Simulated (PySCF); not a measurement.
Gas-phase reaction: 3 C2H5OH + 4 C3H6 (cyclic) ⇌ 3 C4H10 (n-butane) + 3 CH3CHO (ethanal)

Energies from PySCF, thermal terms from the rigid-rotor harmonic-oscillator model, ideal gas at 1 bar. The comparison is the NASA 1993 polynomial table, which mixes measured and estimated data. † marks an energy on the PBE0/def2-TZVP geometry and frequencies; other levels use their own. 6-31G* has spherical d functions here. All species are closed-shell singlets. B3LYP is the form with VWN-RPA correlation.

```csv
level,"ΔH°(298 K), kJ"
table,-384.3
B3LYP/6-31G*,(withheld)
B3LYP/def2-TZVP†,(withheld)
HF/def2-TZVP†,-432.3
PBE/def2-SVP,(withheld)
PBE/def2-TZVP†,(withheld)
PBE0/def2-TZVP,-359.3
ωB97X-V/def2-TZVP†,-381.1
```

Problem. Fill in the missing entries.

Solution. 
- B3LYP/6-31G*, ΔH°(298 K), kJ: -474.1
- B3LYP/def2-TZVP†, ΔH°(298 K), kJ: -412.2
- PBE/def2-SVP, ΔH°(298 K), kJ: -403.7
- PBE/def2-TZVP†, ΔH°(298 K), kJ: -379.6
